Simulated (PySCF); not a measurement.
Gas-phase reaction: 4 CH₃SiH₂ + 2 CH₃SiH₃ → 3 Si₂H₆ + 2 C₃H₇ (n-propyl)

Method: PySCF energies plus ideal-gas RRHO corrections (1 bar). † marks an energy on the PBE0/def2-TZVP geometry and frequencies; other levels use their own. MP2 freezes the core. 6-31G* has spherical d functions here. Open shells (unrestricted): CH₃SiH₂ (multiplicity 2), C₃H₇ (n-propyl) (multiplicity 2); the rest are closed-shell singlets. B3LYP is the form with VWN-RPA correlation. No R ln 2 is added for the mirror-image form of C₃H₇ (n-propyl). CH₃SiH₂: computed as isolated molecules; such fragments, hydroxides, amides, oligomers or adducts are transient or little studied in the gas. MP2 isn't extrapolated to the basis-set limit; its ΔH°(298 K) is -71.1 kJ in def2-SVP and -49.9 kJ in def2-TZVPP. The harmonic model lacks anharmonicity and excited electronic states, which grow with temperature; levels with a mode under 35 cm⁻¹ are left out. Internal rotation in CH₃SiH₂, CH₃SiH₃, Si₂H₆, C₃H₇ (n-propyl) is treated as a harmonic vibration of one conformer, which makes the entropy rough.

```json
[
 {"level": "B3LYP/6-31G*", "ΔE electronic, kJ": "-90", "ΔH°(298 K), kJ": "-104", "ΔS°(298 K), J/K": "-190", "ΔG°(800 K), kJ": "44"},
 {"level": "B3LYP/def2-TZVP†", "ΔE electronic, kJ": "-68", "ΔH°(298 K), kJ": "-80", "ΔS°(298 K), J/K": "-184", "ΔG°(800 K), kJ": "64"},
 {"level": "HF/6-31G*", "ΔE electronic, kJ": "-69", "ΔH°(298 K), kJ": "-81", "ΔS°(298 K), J/K": "-196", "ΔG°(800 K), kJ": "72"},
 {"level": "MP2/def2-TZVPP†", "ΔE electronic, kJ": "-37", "ΔH°(298 K), kJ": "-50", "ΔS°(298 K), J/K": "-184", "ΔG°(800 K), kJ": "94"},
 {"level": "PBE/def2-SVP", "ΔE electronic, kJ": "-91", "ΔH°(298 K), kJ": "-104", "ΔS°(298 K), J/K": "-185", "ΔG°(800 K), kJ": "40"},
 {"level": "PBE/def2-TZVP†", "ΔE electronic, kJ": "-66", "ΔH°(298 K), kJ": "-79", "ΔS°(298 K), J/K": "-184", "ΔG°(800 K), kJ": "65"},
 {"level": "PBE0/def2-QZVP†", "ΔE electronic, kJ": "-67", "ΔH°(298 K), kJ": "-79", "ΔS°(298 K), J/K": "-184", "ΔG°(800 K), kJ": "65"},
 {"level": "PBE0/def2-SVP†", "ΔE electronic, kJ": "-93", "ΔH°(298 K), kJ": "-105", "ΔS°(298 K), J/K": "-184", "ΔG°(800 K), kJ": "39"},
 {"level": "PBE0/def2-TZVP", "ΔE electronic, kJ": "-73", "ΔH°(298 K), kJ": "-85", "ΔS°(298 K), J/K": "-184", "ΔG°(800 K), kJ": "59"},
 {"level": "ωB97X-V/def2-TZVP†", "ΔE electronic, kJ": "-106", "ΔH°(298 K), kJ": "-119", "ΔS°(298 K), J/K": "-184", "ΔG°(800 K), kJ": "25"}
]
```
ΔH° is lowest at ωB97X-V/def2-TZVP† and highest at MP2/def2-TZVPP†. No reference value is set beside these.
